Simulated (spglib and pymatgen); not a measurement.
Space group Pnma (No. 62); a = 5.994 Å, b = 3.713 Å, c = 7.026 Å, α = 90.00°, β = 90.00°, γ = 90.00°

```
atom  site  symmetry       x       y       z
----  ----  --------  ------  ------  ------
V       4c       .m.  0.0264  0.2500  0.1808
Ni      4c       .m.  0.1456  0.2500  0.5578
Ge      4c       .m.  0.2420  0.7500  0.3758
```

Question: Describe the stacking of atomic layers parallel to (011) and the surface mesh of an ideal cut.

Answer: Surface mesh 5.994 Å × 7.946 Å, angle 90.0°, area 47.63 Å². The stacking repeats (up to a lateral shift) every 3.283 Å. Layers (atoms within 0.1 Å grouped), per mesh:

```csv
layer,height (Å),atoms,gap to next (Å)
1,0.00,Ge2,0.22
2,0.22,Ni2,0.78
3,1.00,V2,0.45
4,1.46,V2,0.78
5,2.24,Ni2,0.22
6,2.46,Ge2,0.83
```

The structure is the DFT-relaxed one (GGA, GGA+U or r2SCAN) of Materials Project entry mp-1095536. (spglib and pymatgen; tolerance 0.01 Å.)
